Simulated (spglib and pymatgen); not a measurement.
# ScAg(PSe3)2 in P-31c

```cif
data_Ag2P4Sc2Se12
_chemical_formula_sum 'Sc2 Ag2 P4 Se12'
_space_group_name_H-M_alt 'P-31c'
_space_group_IT_number 163
_space_group_name_Hall '-P 3 2c'
_cell_length_a 6.53503
_cell_length_b 6.53503
_cell_length_c 15.16892
_cell_angle_alpha 90.000
_cell_angle_beta 90.000
_cell_angle_gamma 120.000
loop_
_atom_site_label
_atom_site_type_symbol
_atom_site_symmetry_multiplicity
_atom_site_Wyckoff_symbol
_atom_site_fract_x
_atom_site_fract_y
_atom_site_fract_z
_atom_site_occupancy
Sc1 Sc 2 a 0.00000 0.00000 0.25000 1
Ag1 Ag 2 d 0.66667 0.33333 0.25000 1
P1 P 4 f 0.33333 0.66667 0.17575 1
Se1 Se 12 i 0.02404 0.32859 0.13307 1
```

### Question
Decompose the zone-centre vibrations into irreducible representations and say which are IR or Raman active.

### Answer
Point group -3m, 20 atoms in the primitive cell, 60 modes. Γ = 4A1g + 6A2g + 10Eg + 4A1u + 6A2u + 10Eu. Acoustic: A2u + Eu. IR active: 5A2u + 9Eu. Raman active: 4A1g + 10Eg. Silent: 6A2g + 4A1u. (Labels as in phonopy's character tables, standard setting.)

Structure: Materials Project mp-13383, relaxed with DFT. (spglib and pymatgen; tolerance 0.01 Å.)
